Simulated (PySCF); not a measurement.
Gas-phase reaction: H₂BNH₂ + 2 NH + 2 B = 3 HBNH

Energies from PySCF, thermal terms from the rigid-rotor harmonic-oscillator model, ideal gas at 1 bar. † marks an energy on the PBE0/def2-TZVP geometry and frequencies; other levels use their own. MP2 and CCSD(T) freeze the core. 6-31G* has spherical d functions here. Open shells (unrestricted): NH (multiplicity 3), B (multiplicity 2); the rest are closed-shell singlets. Spin-orbit splitting is ignored; it lowers the true energy and changes the entropy of B. B3LYP is the form with VWN-RPA correlation. H₂BNH₂, HBNH: computed as isolated molecules; such fragments, hydroxides, amides, oligomers or adducts are transient or little studied in the gas. MP2 isn't extrapolated to the basis-set limit. CCSD(T) isn't extrapolated to the basis-set limit.

```json
[
 {"level": "B3LYP/6-31G*", "ΔH°(298 K), kJ": "-1599"},
 {"level": "BLYP/def2-TZVP†", "ΔH°(298 K), kJ": "-1659"},
 {"level": "CCSD(T)/def2-SVP†", "ΔH°(298 K), kJ": "-1563"},
 {"level": "HF/6-31G*", "ΔH°(298 K), kJ": "(withheld)"},
 {"level": "MP2/def2-TZVPP†", "ΔH°(298 K), kJ": "(withheld)"},
 {"level": "PBE/def2-SVP", "ΔH°(298 K), kJ": "-1728"},
 {"level": "PBE/def2-TZVP†", "ΔH°(298 K), kJ": "(withheld)"},
 {"level": "PBE0/def2-QZVP†", "ΔH°(298 K), kJ": "(withheld)"},
 {"level": "PBE0/def2-SVP†", "ΔH°(298 K), kJ": "-1650"},
 {"level": "r2SCAN/def2-TZVP†", "ΔH°(298 K), kJ": "-1622"},
 {"level": "ωB97X-V/def2-TZVP†", "ΔH°(298 K), kJ": "-1613"}
]
```

Question: Some entries are withheld; supply them.

Answer: 
- HF/6-31G*, ΔH°(298 K), kJ: -1083
- MP2/def2-TZVPP†, ΔH°(298 K), kJ: -1686
- PBE/def2-TZVP†, ΔH°(298 K), kJ: -1694
- PBE0/def2-QZVP†, ΔH°(298 K), kJ: -1619
